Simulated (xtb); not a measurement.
CH2ClFOSi, SMILES C(=O)[Si@@H](Cl)F. All values are semi-empirical tight-binding results from xtb (GFN2-xTB unless named), good for trends rather than for accurate numbers. The structure is a stationary point at GFN2-xTB. The structure was generated by enumeration; whether it is a known compound was not checked. Other conformers were not sampled.

Task: Estimate the properties. (An estimate is asked for; the answer gives what the named calculation found.)

Result: 
orbital gap: 2.54 eV
dipole moment: 1.11 D
zero-point energy: 18.8 kcal/mol
G − E(el) at 298.15 K (modified RRHO): -1.1 kcal/mol
static polarisability (D4 model): 61.0 bohr³
solvation energy, GFN2-xTB/ALPB(water): -0.3 kcal/mol
solvation energy, GFN2-xTB/ALPB(toluene): -3.0 kcal/mol
